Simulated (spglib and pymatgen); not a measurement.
Simulated powder pattern, Co Kα, λ = 1.79026 Å (kinematic, ideal powder, no thermal factors, no anomalous dispersion; the 14 strongest lines at most, above 1 %, up to 2θ = 90°):

```json
[
 {"2θ (°)": "26.26", "I/Imax (%)": "8.4"},
 {"2θ (°)": "27.62", "I/Imax (%)": "10"},
 {"2θ (°)": "34.84", "I/Imax (%)": "31"},
 {"2θ (°)": "35.36", "I/Imax (%)": "100"},
 {"2θ (°)": "40.90", "I/Imax (%)": "41"},
 {"2θ (°)": "52.47", "I/Imax (%)": "5.8"},
 {"2θ (°)": "58.88", "I/Imax (%)": "25"},
 {"2θ (°)": "59.57", "I/Imax (%)": "26"},
 {"2θ (°)": "61.72", "I/Imax (%)": "5.6"},
 {"2θ (°)": "70.28", "I/Imax (%)": "10"},
 {"2θ (°)": "70.90", "I/Imax (%)": "23"},
 {"2θ (°)": "71.21", "I/Imax (%)": "12"},
 {"2θ (°)": "74.80", "I/Imax (%)": "9.1"},
 {"2θ (°)": "88.67", "I/Imax (%)": "6.7"}
]
```

Task: To which candidate does the pattern belong?
A) In6TeO12, R-3, hexagonal axes (No. 148), a = b = 9.4837 Å, c = 9.0347 Å, α = β = 90.00°, γ = 120.00°
B) InBiO3, Pna2₁ (No. 33), a = 6.0548 Å, b = 5.7105 Å, c = 8.4184 Å, α = β = γ = 90.00°
C) Na2W4O13, P-1 (No. 2), a = 3.8519 Å, b = 8.3307 Å, c = 8.4198 Å, α = 95.66°, β = 103.09°, γ = 90.41°
D) In6WO12, R-3, hexagonal axes (No. 148), a = b = 9.5350 Å, c = 8.9694 Å, α = β = 90.00°, γ = 120.00°

Result: D, In6WO12, R-3, hexagonal axes (No. 148), a = b = 9.5350 Å, c = 8.9694 Å, α = β = 90.00°, γ = 120.00°

Other candidates: In6TeO12, DFT-relaxed, Materials Project mp-22189; Na2W4O13, DFT-relaxed, Materials Project mp-27248; InBiO3, DFT-relaxed, Materials Project mp-556892.

Structure: Materials Project mp-20099, relaxed with DFT. Analysis: spglib and pymatgen, 0.01 Å.
